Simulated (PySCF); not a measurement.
Gas-phase reaction: GeO2 + GeH4 + 2 Cl2 = O2 + 2 GeH2Cl2

Energies from PySCF, thermal terms from the rigid-rotor harmonic-oscillator model, ideal gas at 1 bar. † marks an energy on the PBE0/def2-TZVP geometry and frequencies; other levels use their own. MP2 and CCSD(T) freeze the core. 6-31G* has spherical d functions here. Open shells (unrestricted): O2 (multiplicity 3); the rest are closed-shell singlets. Ge: all electrons, no relativistic terms. GeO2: computed as isolated molecules; such fragments, hydroxides, amides, oligomers or adducts are transient or little studied in the gas. MP2 isn't extrapolated to the basis-set limit; its ΔH°(298 K) is -502.3 kJ in def2-SVP and -431.4 kJ in def2-TZVPP. CCSD(T) isn't extrapolated to the basis-set limit; its ΔH°(298 K) is -506.9 kJ in def2-SVP and -450.8 kJ in def2-TZVPP. The harmonic model lacks anharmonicity and excited electronic states, which grow with temperature; levels with a mode under 35 cm⁻¹ are left out. Warning, large T1 diagnostic: GeO2 (CCSD(T)/def2-TZVPP†).

| level | ΔE electronic, kJ | ΔH°(298 K), kJ | ΔS°(298 K), J/K | ΔG°(1000 K), kJ |
|---|---|---|---|---|
| BLYP/def2-TZVP† | -376 | -370 | -101 | -273 |
| CCSD(T)/def2-TZVPP† | -457 | -451 | -101 | -353 |
| HF/6-31G* | -708 | -699 | -103 | -598 |
| M06-2X/def2-TZVP† | -500 | -494 | -101 | -397 |
| MP2/def2-TZVPP† | -437 | -431 | -101 | -334 |
| r2SCAN/def2-TZVP† | -489 | -483 | -101 | -385 |
| ωB97M-V/def2-TZVP† | -478 | -473 | -101 | -375 |
| ωB97X-V/def2-TZVP† | -505 | -499 | -101 | -401 |
ΔH° is lowest at HF/6-31G* and highest at BLYP/def2-TZVP†. No reference value is set beside these.
